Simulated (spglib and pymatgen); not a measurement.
A powder of Ce(NiGe)2 is tetragonal.

Simulated powder pattern, Ag Kα, λ = 0.560885 Å (kinematic, ideal powder, no thermal factors, no anomalous dispersion; the 18 strongest lines at most, above 1 %, up to 2θ = 30°):

```json
[
 {"2θ (°)": "8.44", "I/Imax (%)": "4.9"},
 {"2θ (°)": "10.98", "I/Imax (%)": "26"},
 {"2θ (°)": "12.64", "I/Imax (%)": "100"},
 {"2θ (°)": "12.84", "I/Imax (%)": "92"},
 {"2θ (°)": "15.55", "I/Imax (%)": "75"},
 {"2θ (°)": "17.28", "I/Imax (%)": "13"},
 {"2θ (°)": "18.39", "I/Imax (%)": "25"},
 {"2θ (°)": "20.09", "I/Imax (%)": "56"},
 {"2θ (°)": "20.52", "I/Imax (%)": "5.3"},
 {"2θ (°)": "22.06", "I/Imax (%)": "27"},
 {"2θ (°)": "22.88", "I/Imax (%)": "27"},
 {"2θ (°)": "24.17", "I/Imax (%)": "22"},
 {"2θ (°)": "24.70", "I/Imax (%)": "6.0"},
 {"2θ (°)": "25.51", "I/Imax (%)": "13"},
 {"2θ (°)": "25.61", "I/Imax (%)": "24"},
 {"2θ (°)": "26.79", "I/Imax (%)": "6.8"},
 {"2θ (°)": "28.16", "I/Imax (%)": "4.7"},
 {"2θ (°)": "28.87", "I/Imax (%)": "6.2"}
]
```

Task: Index the lines and give the lattice centring and cell parameters.

Result: Centring I, a = b = 4.146 Å, c = 9.683 Å, α = β = γ = 90.00°. Lines: 8.44° (101), 10.98° (110), 12.64° (103), 12.84° (112), 15.55° (200), 17.28° (114), 18.39° (105), 20.09° (213), 20.52° (204), 22.06° (220), 22.88° (116), 24.17° (215), 24.70° (310), 25.51° (303), 25.61° (312), 26.79° (008), 28.16° (314), 28.87° (305). The structure behind the pattern has space group I4/mmm (No. 139); the lines alone need not fix it.

Coordinates from mp-3325 of the Materials Project (computed, not measured). Worked out with spglib and pymatgen to 0.01 Å.
